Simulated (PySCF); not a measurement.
Gas-phase reaction: H3SiNH2 + 2 Si2H5 → trisilylamine + Si2H6

Energies from PySCF, thermal terms from the rigid-rotor harmonic-oscillator model, ideal gas at 1 bar. † marks an energy on the PBE0/def2-TZVP geometry and frequencies; other levels use their own. MP2 freezes the core. Open shells (unrestricted): Si2H5 (multiplicity 2); the rest are closed-shell singlets. H3SiNH2, Si2H5: computed as isolated molecules; such fragments, hydroxides, amides, oligomers or adducts are transient or little studied in the gas. MP2 isn't extrapolated to the basis-set limit.

PBE/def2-SVP gives ΔH°(298 K) = -352 kJ.

Q: What do r2SCAN/def2-TZVP†, BLYP/def2-TZVP†, MP2/def2-TZVPP† give?

A: r2SCAN/def2-TZVP†: -377 kJ; BLYP/def2-TZVP†: -360 kJ; MP2/def2-TZVPP†: -426 kJ. For scale, ΔH°(298 K) is -352 kJ at this level, -426 kJ at ωB97M-V/def2-TZVP†, and runs from -426 to -339 kJ over the 17 levels computed († marks an energy on the PBE0/def2-TZVP geometry).
